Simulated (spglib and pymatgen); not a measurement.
**Na₂(GaSb)₃ structure problem**

Space group Pnma (No. 62); a = 26.934 Å, b = 4.308 Å, c = 7.256 Å, α = 90.00°, β = 90.00°, γ = 90.00°

```
atom  site  symmetry       x       y       z
----  ----  --------  ------  ------  ------
Na      4c       .m.  0.4970  0.2500  0.2236
Na      4c       .m.  0.3169  0.2500  0.2507
Ga      4c       .m.  0.1189  0.2500  0.9529
Ga      4c       .m.  0.2077  0.2500  0.0688
Ga      4c       .m.  0.1224  0.7500  0.3988
Sb      4c       .m.  0.2196  0.7500  0.2932
Sb      4c       .m.  0.0930  0.2500  0.5912
Sb      4c       .m.  0.0726  0.7500  0.0871
```

Compute the powder pattern for neutron radiation (λ = 1.5401 Å).

Simulated powder pattern, neutron, λ = 1.5401 Å (kinematic, ideal powder, no thermal factors, coherent scattering alone; the 30 strongest lines at most, above 1 %, up to 2θ = 90°):

| 2θ (°) | d (Å) | I/Imax (%) | hkl |
|---|---|---|---|
| 6.56 | 13.467 | 26 | (200) |
| 13.13 | 6.734 | 35 | (400) |
| 24.22 | 3.670 | 76 | (111) |
| 27.45 | 3.246 | 42 | (411) |
| 27.90 | 3.194 | 42 | (402) |
| 29.22 | 3.052 | 36 | (511) |
| 29.65 | 3.009 | 23 | (502) |
| 31.27 | 2.857 | 75 | (611) |
| 32.92 | 2.718 | 36 | (212) |
| 33.23 | 2.693 | 34 | (10 0 0) |
| 33.77 | 2.651 | 33 | (312) |
| 34.93 | 2.566 | 31 | (412) |
| 38.97 | 2.309 | 34 | (902) |
| 41.89 | 2.154 | 100 | (020) |
| 42.83 | 2.109 | 35 | (013) |
| 43.38 | 2.084 | 49 | (213) |
| 44.29 | 2.043 | 88 | (11 1 1) |
| 44.47 | 2.035 | 28 | (912) |
| 44.99 | 2.013 | 76 | (413)+(321) |
| 50.41 | 1.808 | 33 | (13 1 1) |
| 51.08 | 1.786 | 29 | (422) |
| 52.16 | 1.752 | 24 | (522)+(404) |
| 54.48 | 1.682 | 29 | (10 2 0) |
| 58.54 | 1.575 | 34 | (922) |
| 71.65 | 1.316 | 39 | (16 1 3) |
| 75.43 | 1.259 | 28 | (924) |
| 78.19 | 1.221 | 37 | (11 3 1) |
| 78.69 | 1.215 | 32 | (433) |
| 81.92 | 1.175 | 25 | (525) |
| 89.07 | 1.098 | 37 | (15 2 4) |

Coordinates from mp-28413 of the Materials Project (computed, not measured). By spglib and pymatgen, symprec 0.01 Å.
